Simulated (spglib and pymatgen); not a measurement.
```yaml
crystal:
  lattice:
    - [4.22752, 0.00000, 0.00000]
    - [0.00000, 4.22752, 0.00000]
    - [0.00000, 0.00000, 4.22752]
  atoms:
    - { symbol: Ho, position: [0.00000, 0.00000, 0.00000] }
    - { symbol: Ga, position: [0.00000, 0.50000, 0.50000] }
    - { symbol: Ga, position: [0.50000, 0.00000, 0.50000] }
    - { symbol: Ga, position: [0.50000, 0.50000, 0.00000] }
```

Question: Give it as an XYZ file.

Answer: 
```xyz
4
Lattice="4.2275 0.0000 0.0000 0.0000 4.2275 0.0000 0.0000 0.0000 4.2275" Properties=species:S:1:pos:R:3 pbc="T T T"
Ho     0.0000     0.0000     0.0000
Ga     0.0000     2.1138     2.1138
Ga     2.1138     0.0000     2.1138
Ga     2.1138     2.1138     0.0000
```

The structure is the DFT-relaxed one (GGA, GGA+U or r2SCAN) of Materials Project entry mp-2688. Worked out with spglib and pymatgen to 0.01 Å.
